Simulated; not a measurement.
**Formation energy and levels of the substitutional impurity Ta_La in La2PbS4 (I-42d)**

Charge states of Ta_La in La2PbS4 (I-42d), set against the band edges. Model: a cell of 28 host atoms with 1 La taken out and 1 Ta put in.

Calculated with an electronic-structure code; place-levels on PBEsol runs: charge-transition levels and formation energies with image-charge correction and potential alignment at the atomic sites; PAW set soft_1.

Report form: the programs' logs are mostly left out.

### Step 1. The structure

The cell holds 28 atoms: 7 La, 1 Ta, 4 Pb and 16 S. Its edges and angles: a = 8.687 Å, b = 8.687 Å, c = 8.646 Å, α = 90.0°, β = 90.0°, γ = 90.0°. It derives from La2PbS4 (space group I-42d). Nearest the centre at fractional (0.750, 0.365, 0.375): Ta6 at 0.00 Å, S28 at 2.89 Å, S18 at 2.89 Å, S21 at 2.92 Å, S19 at 2.92 Å, S16 at 3.03 Å, S14 at 3.03 Å, S26 at 3.11 Å.

Known beforehand: the electronic dielectric constant, (9.96, 9.96, 9.64), and the static one, (38.55, 38.55, 34.96), computed on the host (DFPT, PBEsol).

The cell's shortest repeat is 8.6 Å.

### Step 2. Charge states

Levels follow from differences of total energies between charge states, each relaxed by itself.

Random displacements of about 0.05 Å break the site symmetry at the start, so that the relaxation can reach a distorted minimum if there is one. Forces are taken at one point at (¼, ¼, ¼). The cell holds 1 electron fewer than the neutral one, with a uniform background that keeps it neutral on the whole. The electron count is odd, so at least one spin is unpaired; this run locks the moment at 1 μB.

The sampling was tested on the host first: at the k-points planned (1x1x1 shifted 0.25 0.25 0.25) its energy lies -0.004 eV an atom from the dense-mesh value, under the bound of 0.02 eV set for this test; that bounds the host's error, not the defect's.

One of the inputs; charge, spin and start change from state to state.

qp1_M1.relax/input.yaml

```yaml
crystal:
  lattice:
    - [8.68710167, 0.0, 0.0]
    - [0.0, 8.68710167, 0.0]
    - [0.0, 0.0, 8.64638691]
  atoms:
    - { symbol: La, position: [0.13486872, 0.25, 0.125] }
    - { symbol: La, position: [0.63486872, 0.75, 0.625] }
    - { symbol: La, position: [0.36513128, 0.25, 0.625] }
    - { symbol: La, position: [0.86513128, 0.75, 0.125] }
    - { symbol: La, position: [0.25, 0.86513128, 0.875] }
    - { symbol: Ta, position: [0.75, 0.36513128, 0.375] }
    - { symbol: La, position: [0.25, 0.63486872, 0.375] }
    - { symbol: La, position: [0.75, 0.13486872, 0.875] }
    - { symbol: Pb, position: [0.0, 0.5, 0.75] }
    - { symbol: Pb, position: [0.5, 0.0, 0.25] }
    - { symbol: Pb, position: [0.0, 0.0, 0.5] }
    - { symbol: Pb, position: [0.5, 0.5, 0.0] }
    - { symbol: S, position: [0.32896267, 0.57642261, 0.69420327] }
    - { symbol: S, position: [0.82896267, 0.07642261, 0.19420327] }
    - { symbol: S, position: [0.17103733, 0.57642261, 0.05579673] }
    - { symbol: S, position: [0.67103733, 0.07642261, 0.55579673] }
    - { symbol: S, position: [0.32896267, 0.92357739, 0.55579673] }
    - { symbol: S, position: [0.82896267, 0.42357739, 0.05579673] }
    - { symbol: S, position: [0.07642261, 0.32896267, 0.44420327] }
    - { symbol: S, position: [0.57642261, 0.82896267, 0.94420327] }
    - { symbol: S, position: [0.42357739, 0.32896267, 0.30579673] }
    - { symbol: S, position: [0.92357739, 0.82896267, 0.80579673] }
    - { symbol: S, position: [0.42357739, 0.17103733, 0.94420327] }
    - { symbol: S, position: [0.92357739, 0.67103733, 0.44420327] }
    - { symbol: S, position: [0.07642261, 0.17103733, 0.80579673] }
    - { symbol: S, position: [0.57642261, 0.67103733, 0.30579673] }
    - { symbol: S, position: [0.17103733, 0.92357739, 0.19420327] }
    - { symbol: S, position: [0.67103733, 0.42357739, 0.69420327] }
  host:
    repeats: [1, 1, 1]
    atoms:
      - { symbol: La, position: [0.13486872, 0.25, 0.125] }
      - { symbol: La, position: [0.63486872, 0.75, 0.625] }
      # ... 26 more atoms of the perfect host
total_charge: 1
basis:
  ecutwfc: 420
  xc_grid: 2
hamiltonian:
  xc: pbesol
  pseudopotentials: { kind: paw, paw: { folder: soft_1 }, xc_functional: pbe }
kpoints:
  mp_grid: { grid: [1, 1, 1], shift: [0.25, 0.25, 0.25] }
magnetization:
  spin_polarized: true
  initial_magnetization: 1
  spin_locking: { lock_magnetization: hard }
scf:
  occupations: { method: fixed }
  max_iter: 60
output:
  forces: true
  charged_corrections:
    epsilon: [9.96, 9.96, 9.64]
    static_epsilon: [38.55, 38.55, 34.96]
    defect_position: [0.75, 0.365131, 0.375]
relax:
  f_tol: 0.02
  max_steps: 80
  random_displacement: { amplitude: 0.05, seed: 2206 }
checkpoint:
  write: "../qp1_M1.relax.run"
  compress: false
  write_wavefunctions: true
  write_every: 100000
```

Launch:

```sh
dft run input.yaml --threads 4 --pin off --max-ram 15073MiB --backend cpu --events-out ev --progress --plain --runs-dir out
```

The run of this state that the levels use, under PBEsol:

qp1_M1.point/input.yaml

```yaml
crystal:
  checkpoint: "../qp1_M1.relax.run"
  host: checkpoint
total_charge: 1
basis:
  ecutwfc: 420
  xc_grid: 2
hamiltonian:
  xc: pbesol
  pseudopotentials: { kind: paw, paw: { folder: soft_1 }, xc_functional: pbe }
kpoints:
  mp_grid: { grid: [1, 1, 1], shift: [0.25, 0.25, 0.25] }
magnetization:
  spin_polarized: true
  initial_magnetization: 1
  spin_locking: { lock_magnetization: hard }
scf:
  occupations: { method: fixed }
  max_iter: 60
output:
  forces: true
  eigenvalues: true
  charged_corrections:
    epsilon: [9.96, 9.96, 9.64]
    static_epsilon: [38.55, 38.55, 34.96]
    defect_position: [0.75, 0.365131, 0.375]
  eigenstates: { localisation: true }
  populations: true
  efg: {}
checkpoint:
  read: "../qp1_M1.relax.run"
  write: "../qp1_M1.point.run"
  compress: false
  write_wavefunctions: false
  write_every: 100000
```

Relaxations under PBEsol at one point at (¼, ¼, ¼); times on 4 threads of Arm Neoverse V2, shared host:

| charge | moment (μB) | occupations | outcome | steps | largest displacement against the far atoms (Å) | time |
| --- | --- | --- | --- | --- | --- | --- |
| 0 | 0 | fixed | converged | 14 | 0.67 | 49 s |
| +1 | 1 | fixed | converged | 16 | 0.64 | 2.1 min |
| +2 | 0 | fixed | converged | 22 | 0.58 | 68 s |
| 0 | 2 | fixed | converged | 9 | 0.58 | 66 s |

Single points under PBEsol at one point at (¼, ¼, ¼); times on 4 threads of Arm Neoverse V2, shared host:

| charge | moment (μB) | occupations | outcome | time |
| --- | --- | --- | --- | --- |
| 0 | 0 | fixed | converged | 4.3 s |
| +1 | 1 | fixed | converged | 11 s |
| +2 | 0 | fixed | converged | 3.8 s |
| 0 | 2 | fixed | converged | 12 s |

Distances (Å) from Ta6 to the nearest atoms after relaxation with PBEsol:

| charge | moment (μB) | 1. | 2. | 3. | 4. | 5. | 6. |
| --- | --- | --- | --- | --- | --- | --- | --- |
| 0 | 0 | S 2.49 | S 2.52 | S 2.52 | S 2.56 | S 2.56 | S 2.56 |
| 0 | 2 | S 2.54 | S 2.54 | S 2.57 | S 2.59 | S 2.60 | S 2.65 |
| +1 | 1 | S 2.49 | S 2.50 | S 2.54 | S 2.54 | S 2.54 | S 2.55 |
| +2 | 0 | S 2.49 | S 2.49 | S 2.50 | S 2.50 | S 2.50 | S 2.53 |

### Step 3. Levels against the band edges, PBEsol, one point at (¼, ¼, ¼)

A charged cell interacts with its images and the background, and its potential has another zero than the host's. place-levels removes the first by a point-charge model, screened by the static dielectric constant since the ions have relaxed around the charge, and the second by comparing potentials at atoms far from the defect.

The host is a run of the defect-free crystal in the same cutoffs, grids and k-points, so that basis and sampling errors cancel in part in the differences. Its band edges come from a run of the primitive cell that searches the zone for them. Chemical potentials are energies per atom of La (dhcp) and Ta (bcc), run with the same functional and cutoff.

levels.point.yaml

```yaml
host:
  run: host.point.run
  levels_from: { run: edges.point.run }
states: [q0.point.run, qp1_M1.point.run, qp2.point.run, q0_M2.point.run]
geometry_from:
  q0.point.run: q0.relax.run
  qp1_M1.point.run: qp1_M1.relax.run
  qp2.point.run: qp2.relax.run
  q0_M2.point.run: q0_M2.relax.run
  host.point.run: host.relax.run
chemical_potentials:
  La:
    energy: -6161.471795
    dataset: "<sha256 of the dataset>"
  Ta:
    energy: -9807.402848
    dataset: "<sha256 of the dataset>"
epsilon: [9.96, 9.96, 9.64]
static_epsilon: [38.55, 38.55, 34.96]
vertical:
  - { from: qp1_M1.point.run, to: qp1_M1.point_neutral.run }
  - { from: qp2.point.run, to: qp2.point_neutral.run }
```

Launch:

```sh
dft place-levels levels.point.yaml -- --threads 4 --pin off --max-ram 15073MiB
```

It took 0.24 s on 4 threads of Arm Neoverse V2, shared host.

Under PBEsol the gap is 2.09 eV, (+2/+1) 1.23, (+1/0) 1.52 eV.

Levels between the charges placed, in eV above the valence top:

|  | gap (eV) | (+2/+1) | (+1/0) |
| --- | --- | --- | --- |
| PBEsol | 2.09 | 1.23 | 1.52 |

Corrections by state:

| charge | moment (μB) | image terms and alignment (eV) | band filling (eV) | ε used | over the lowest of its charge, as the program ranks them, band filling apart (eV) |
| --- | --- | --- | --- | --- | --- |
| +2 | 0.0 | -0.120 | - | principal values (34.96, 38.55, 38.55) | 0.000 |
| +1 | 1.0 | -0.113 | - | principal values (34.96, 38.55, 38.55) | 0.000 |
| 0 | 2.0 | 0.000 | - | - | 0.000 |
| 0 | 0.0 | 0.000 | - | - | 0.028 |

The charged structures listed were also run neutral, and place-levels reads from each pair, by the potential or the spins, how wide the charge is by which they differ; that can be the carrier of either run.

| charge | rms radius (Å) | spread where it is widest against the cell (Å) | wide from (Å) | reading |
| --- | --- | --- | --- | --- |
| +2 | 3.5 | 2.23 | 1.50 | wide |
| +1 | 3.6 | 2.23 | 1.50 | wide |

The neutral runs of these pairs need not share the spin of the lowest neutral state, and very wide values only mean spread over the cell.

From the program's caveats on the states, each cut to its opening words:

- charge +2, +1 (1 μB): it parts from the run at its places by a charge that spreads by about 2.2 Å along one vector (1.5 Å or more is wide), by its potential at epsilon [9.96, 9.96, [...]
- charge +2: the far atoms show a dipole or second moment of the defect's charge, for which the correction takes or leaves out 0.081 eV: further moments aren't read, and [...]
- charge +2: its displacements don't fall off away from the defect: farther atoms stand 0.067 Å off the host's places
- charge +1 (1 μB): its alignment with the host at atomic sites is doubtful: the mean over the far sites moves by -0.0518 eV from their farther parts to their nearer, more than [...]
- charge +1 (1 μB): the far atoms show a dipole or second moment of the defect's charge, for which the correction takes or leaves out 0.071 eV: further moments aren't read, and [...]
- charge +1 (1 μB): its displacements don't fall off away from the defect: farther atoms stand 0.069 Å off the host's places
- charge 0 (2 μB): its alignment with the host at atomic sites is doubtful: the mean over the far sites moves by -0.0731 eV from their farther parts to their nearer, more than [...]
- charge 0 (2 μB): its displacements don't fall off away from the defect: farther atoms stand 0.057 Å off the host's places
- charge 0: its alignment with the host at atomic sites is doubtful: the mean over the far sites moves by -0.0703 eV from their farther parts to their nearer, more than [...]
- charge 0: its displacements don't fall off away from the defect: farther atoms stand 0.075 Å off the host's places

Chemical potentials of the elements' reference phases, run alike. Formation energies (elemental references), with the Fermi level at the valence top and at the conduction bottom (gap 2.09 eV):

| charge | at valence top (eV) | at conduction bottom (eV) | correction included (eV) |
| --- | --- | --- | --- |
| +2 | 2.72 | 6.90 | -0.12 |
| +1 | 3.96 | 6.05 | -0.11 |
| 0 | 5.48 | 5.48 | 0.00 |

```tsv
Fermi level (eV)	lowest formation energy (eV)
0.00	2.72
0.19	3.10
0.38	3.48
0.57	3.86
0.76	4.24
0.95	4.62
1.14	5.00
1.33	5.29
1.52	5.48
1.71	5.48
1.90	5.48
2.09	5.48
```

### Step 4. place-levels, PBEsol, cutoff 200

qp1_M1.s0/input.yaml, as its differences from qp1_M1.point/input.yaml of step 2:

```diff
@@ -5,3 +5,3 @@
 basis:
-  ecutwfc: 420
+  ecutwfc: 200
   xc_grid: 2
@@ -26,8 +26,4 @@
     defect_position: [0.75, 0.365131, 0.375]
-  eigenstates: { localisation: true }
-  populations: true
-  efg: {}
 checkpoint:
-  read: "../qp1_M1.relax.run"
-  write: "../qp1_M1.point.run"
+  write: "../qp1_M1.s0.run"
   compress: false
```

Run time: 6 s. Hardware: 4 threads; peak memory 0.7 GiB; 21 s of CPU time.

levels.s0.yaml

```yaml
host:
  run: host.s0.run
  levels_from: { run: edges.s0.run }
states: [q0.s0.run, qp1_M1.s0.run, qp2.s0.run, q0_M2.s0.run]
geometry_from:
  q0.s0.run: q0.relax.run
  qp1_M1.s0.run: qp1_M1.relax.run
  qp2.s0.run: qp2.relax.run
  q0_M2.s0.run: q0_M2.relax.run
  host.s0.run: host.relax.run
```

Launch:

```sh
dft place-levels levels.s0.yaml -- --threads 4 --pin off --max-ram 15073MiB
```

The job ended after 0.17 s (4 threads).

Under PBEsol the gap is 2.15 eV, (+2/+1) 1.35, (+1/0) 1.64 eV; the stage before (PBEsol) gave a gap of 2.09 eV and levels within 0.12 eV of these.

### Step 5. Levels against the band edges, PBEsol, cutoff 250

qp1_M1.s1/input.yaml, as its differences from qp1_M1.s0/input.yaml of step 4:

```diff
@@ -5,3 +5,3 @@
 basis:
-  ecutwfc: 200
+  ecutwfc: 250
   xc_grid: 2
@@ -27,3 +27,3 @@
 checkpoint:
-  write: "../qp1_M1.s0.run"
+  write: "../qp1_M1.s1.run"
   compress: false
```

It took 8.4 s on 4 threads; peak memory 0.83 GiB; 31 s of CPU time.

levels.s1.yaml

```yaml
host:
  run: host.s1.run
  levels_from: { run: edges.s1.run }
states: [q0.s1.run, qp1_M1.s1.run, qp2.s1.run, q0_M2.s1.run]
geometry_from:
  q0.s1.run: q0.relax.run
  qp1_M1.s1.run: qp1_M1.relax.run
  qp2.s1.run: qp2.relax.run
  q0_M2.s1.run: q0_M2.relax.run
  host.s1.run: host.relax.run
```

Launch:

```sh
dft place-levels levels.s1.yaml -- --threads 4 --pin off --max-ram 15073MiB
```

The job ended after 0.17 s (4 threads).

Under PBEsol the gap is 2.11 eV, (+2/+1) 1.25, (+1/0) 1.54 eV; the stage before (PBEsol) gave a gap of 2.15 eV and levels within 0.10 eV of these.

### Step 6. Levels against the band edges, PBEsol, cutoff 460

qp1_M1.s2/input.yaml, as its differences from qp1_M1.s1/input.yaml of step 5:

```diff
@@ -5,3 +5,3 @@
 basis:
-  ecutwfc: 250
+  ecutwfc: 460
   xc_grid: 2
@@ -27,3 +27,3 @@
 checkpoint:
-  write: "../qp1_M1.s1.run"
+  write: "../qp1_M1.s2.run"
   compress: false
```

Wall time 16 s (4 threads); peak memory 1.5 GiB; 62 s of CPU time.

levels.s2.yaml

```yaml
host:
  run: host.s2.run
  levels_from: { run: edges.s2.run }
states: [q0.s2.run, qp1_M1.s2.run, qp2.s2.run, q0_M2.s2.run]
geometry_from:
  q0.s2.run: q0.relax.run
  qp1_M1.s2.run: qp1_M1.relax.run
  qp2.s2.run: qp2.relax.run
  q0_M2.s2.run: q0_M2.relax.run
  host.s2.run: host.relax.run
```

Launch:

```sh
dft place-levels levels.s2.yaml -- --threads 4 --pin off --max-ram 15073MiB
```

Elapsed: 0.16 s, on 4 threads.

Under PBEsol the gap is 2.09 eV, (+2/+1) 1.23, (+1/0) 1.52 eV; the stage before (PBEsol) gave a gap of 2.11 eV and levels within 0.02 eV of these.

### Step 7. place-levels, PBEsol, cutoff 520

qp1_M1.s3/input.yaml, as its differences from qp1_M1.s2/input.yaml of step 6:

```diff
@@ -5,3 +5,3 @@
 basis:
-  ecutwfc: 460
+  ecutwfc: 520
   xc_grid: 2
@@ -27,3 +27,3 @@
 checkpoint:
-  write: "../qp1_M1.s2.run"
+  write: "../qp1_M1.s3.run"
   compress: false
```

Wall time 20 s (4 threads); peak memory 1.8 GiB.

levels.s3.yaml

```yaml
host:
  run: host.s3.run
  levels_from: { run: edges.s3.run }
states: [q0.s3.run, qp1_M1.s3.run, qp2.s3.run, q0_M2.s3.run]
geometry_from:
  q0.s3.run: q0.relax.run
  qp1_M1.s3.run: qp1_M1.relax.run
  qp2.s3.run: qp2.relax.run
  q0_M2.s3.run: q0_M2.relax.run
  host.s3.run: host.relax.run
```

Launch:

```sh
dft place-levels levels.s3.yaml -- --threads 4 --pin off --max-ram 15073MiB
```

Wall time 0.17 s (4 threads).

Under PBEsol the gap is 2.09 eV, (+2/+1) 1.23, (+1/0) 1.52 eV; the stage before (PBEsol) gave a gap of 2.09 eV and levels within 0.00 eV of these.

### Step 8. Placing the levels, PBEsol, cutoff 600

qp1_M1.s4/input.yaml, as its differences from qp1_M1.s3/input.yaml of step 7:

```diff
@@ -5,3 +5,3 @@
 basis:
-  ecutwfc: 520
+  ecutwfc: 600
   xc_grid: 2
@@ -27,3 +27,3 @@
 checkpoint:
-  write: "../qp1_M1.s3.run"
+  write: "../qp1_M1.s4.run"
   compress: false
```

Run time: 24 s. Hardware: 4 threads; peak memory 2.1 GiB.

levels.s4.yaml

```yaml
host:
  run: host.s4.run
  levels_from: { run: edges.s4.run }
states: [q0.s4.run, qp1_M1.s4.run, qp2.s4.run, q0_M2.s4.run]
geometry_from:
  q0.s4.run: q0.relax.run
  qp1_M1.s4.run: qp1_M1.relax.run
  qp2.s4.run: qp2.relax.run
  q0_M2.s4.run: q0_M2.relax.run
  host.s4.run: host.relax.run
```

Launch:

```sh
dft place-levels levels.s4.yaml -- --threads 4 --pin off --max-ram 15073MiB
```

It took 0.16 s on 4 threads.

Under PBEsol the gap is 2.09 eV, (+2/+1) 1.23, (+1/0) 1.52 eV; the stage before (PBEsol) gave a gap of 2.09 eV and levels within 0.00 eV of these.

### Step 9. place-levels, PBEsol, cutoff 800

qp1_M1.s5/input.yaml, as its differences from qp1_M1.s4/input.yaml of step 8:

```diff
@@ -5,3 +5,3 @@
 basis:
-  ecutwfc: 600
+  ecutwfc: 800
   xc_grid: 2
@@ -27,3 +27,3 @@
 checkpoint:
-  write: "../qp1_M1.s4.run"
+  write: "../qp1_M1.s5.run"
   compress: false
```

Wall time 36 s (4 threads); peak memory 3 GiB.

levels.s5.yaml

```yaml
host:
  run: host.s5.run
  levels_from: { run: edges.s5.run }
states: [q0.s5.run, qp1_M1.s5.run, qp2.s5.run, q0_M2.s5.run]
geometry_from:
  q0.s5.run: q0.relax.run
  qp1_M1.s5.run: qp1_M1.relax.run
  qp2.s5.run: qp2.relax.run
  q0_M2.s5.run: q0_M2.relax.run
  host.s5.run: host.relax.run
```

Launch:

```sh
dft place-levels levels.s5.yaml -- --threads 4 --pin off --max-ram 15073MiB
```

It took 0.17 s on 4 threads.

Under PBEsol the gap is 2.09 eV, (+2/+1) 1.23, (+1/0) 1.52 eV; the stage before (PBEsol) gave a gap of 2.09 eV and levels within 0.00 eV of these.

### Step 10. Cost and result

Levels between neighbouring charges, in eV above each run's own valence top:

|  | gap (eV) | (+2/+1) | (+1/0) | CPU time a state at this stage (restarts are quicker than cold starts) |
| --- | --- | --- | --- | --- |
| PBEsol, (¼, ¼, ¼) | 2.09 | 1.23 | 1.52 | 29 s |
| cutoff 200 eV | 2.15 | 1.35 | 1.64 | 16 s |
| cutoff 250 eV | 2.11 | 1.25 | 1.54 | 22 s |
| cutoff 460 eV | 2.09 | 1.23 | 1.52 | 47 s |
| cutoff 520 eV | 2.09 | 1.23 | 1.52 | 59 s |
| cutoff 600 eV | 2.09 | 1.23 | 1.52 | 71 s |
| cutoff 800 eV | 2.09 | 1.23 | 1.52 | 1.8 min |

Cost of the single points in the series (mean over the states), on Arm Neoverse V2, shared host:

| setting | threads | wall time | peak memory (GiB) | SCF cycles | plane waves |
| --- | --- | --- | --- | --- | --- |
| cutoff 200 eV | 4 | 4.5 s | 0.70 | 11 | 4159 |
| cutoff 250 eV | 4 | 6.1 s | 0.83 | 12 | 5839 |
| cutoff 460 eV | 4 | 13 s | 1.5 | 12 | 14667 |
| cutoff 520 eV | 4 | 15 s | 1.8 | 12 | 17493 |
| cutoff 600 eV | 4 | 18 s | 2.1 | 12 | 21831 |
| cutoff 800 eV | 4 | 28 s | 3.0 | 12 | 33463 |

### Step 11. Results

```json
{"gap of the host": "2.09 eV (PBEsol)", "level (plus 2/plus 1)": "1.23 eV above the valence top", "level (plus 1/0)": "1.52 eV above the valence top", "lowest of the charges placed, just above the valence top (0.02 eV)": "+2", "lowest of the charges placed, just below the conduction bottom (0.02 eV)": "0", "lowest formation energy at mid-gap of the charges run, elemental references": "4.81 eV"}
```

In words: Of the charges placed (0, +1 and +2), the lowest changes at 1.23 eV (+2/+1) and 1.52 eV (+1/0) above the valence top, in a gap of 2.09 eV. Charges above +2 and below 0 were not placed, so these runs say nothing of levels that involve them. States placed: +2 at 0 μB; +1 at 1 μB; 0 at 2 μB and 0 μB. Other spin states or structures, where not listed, weren't placed. Against the last setting (cutoff 800 eV) the levels differ by up to 0.12 eV at cutoff 200 eV, 0.02 eV at cutoff 250 eV, 0.00 eV at cutoff 460 eV, 0.00 eV at cutoff 520 eV, 0.00 eV at cutoff 600 eV; coarse members of the series are not the defect's levels. Ta is taken at its element; compounds, which aren't counted here, bound the chemical potentials and would shift these formation energies. The program doubts the alignment of potentials for at least one state, a sign that the cell is small. Limits: one k-point off the zone centre stands for the whole zone; the images are only 8.6 Å apart; PBEsol makes the gap too small and tends to spread out bound carriers; spin–orbit coupling, which can matter with heavy atoms, is left out.

[Logs are printed without paths, hosts, clocks, repeated set-up lines and the standing remarks that a program may print on its own settings, such as how far it seeks lower states.]

[Hosts, paths, dates, database ids (printed as entryN), source tags and the programs' standing remarks are cut or masked in the printed files.]

[Where a table of states has a column of steps, it counts the stored structures, which are thinned; the runs took as many ionic steps or more.]

[A defect's name tells the site on which it was built; relaxed atoms can leave that site.]

[For some hosts the program warned that the k-mesh of the response run may be too coarse for force constants and the static dielectric constant; such warnings are not shown here.]
